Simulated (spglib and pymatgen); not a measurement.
An unreduced description of a crystal follows.

```
Dy11In9Ni4
1.0
    2.73675    12.28388     4.69381
   12.50687     3.30984     6.79782
   13.55467     5.21887     3.94054
Dy In Ni
11 9 4
Direct
  0.51335   0.04161   0.64301
  0.19375   0.88681   0.96261
  0.19375   0.38181   0.96261
  0.51335   0.54661   0.64301
  0.60275   0.33881   0.55361
  0.85355   0.96421   0.30281
  0.10435   0.58961   0.05201
  0.17255   0.12371   0.98381
  0.85355   0.27721   0.30281
  0.53455   0.80471   0.62181
  0.85355   0.65121   0.30281
  0.32575   0.09581   0.33061
  0.71155   0.24441   0.94481
  0.71155   0.54201   0.94481
  0.38135   0.83261   0.27501
  0.32575   0.30481   0.33061
  0.38135   0.62361   0.27501
  0.99555   0.38641   0.66081
  0.85355   0.96421   0.80281
  0.99555   0.68401   0.66081
  0.05395   0.91441   0.60241
  0.05395   0.21441   0.60241
  0.65315   0.01401   0.00321
  0.65315   0.71401   0.00321
```

Problem. Determine the space group and list the independent atoms.

Solution. Orthorhombic, point group mmm, Pearson symbol oS48; the primitive cell holds 24 atoms. Sites, in one of the equivalent choices of origin:

Space group Cmmm (No. 65); a = 14.6146 Å, b = 21.3647 Å, c = 3.5925 Å, α = β = γ = 90.00°

```json
[
 {"atom": "Dy", "site": "8p", "symmetry": "..m", "x": "0.2475", "y": "0.1701", "z": "0.0000"},
 {"atom": "Dy", "site": "4i", "symmetry": "m2m", "x": "0.0000", "y": "0.1595", "z": "0.0000"},
 {"atom": "Dy", "site": "4i", "symmetry": "m2m", "x": "0.0000", "y": "0.3746", "z": "0.0000"},
 {"atom": "Dy", "site": "4g", "symmetry": "2mm", "x": "0.3130", "y": "0.0000", "z": "0.0000"},
 {"atom": "Dy", "site": "2a", "symmetry": "mmm", "x": "0.0000", "y": "0.0000", "z": "0.0000"},
 {"atom": "In", "site": "8q", "symmetry": "..m", "x": "0.1045", "y": "0.2639", "z": "0.5000"},
 {"atom": "In", "site": "8q", "symmetry": "..m", "x": "0.1488", "y": "0.0710", "z": "0.5000"},
 {"atom": "In", "site": "2c", "symmetry": "mmm", "x": "0.0000", "y": "0.5000", "z": "0.5000"},
 {"atom": "Ni", "site": "8q", "symmetry": "..m", "x": "0.3500", "y": "0.1002", "z": "0.5000"}
]
```

Coordinates from mp-1191751 of the Materials Project (computed, not measured). Worked out with spglib and pymatgen to 0.01 Å.
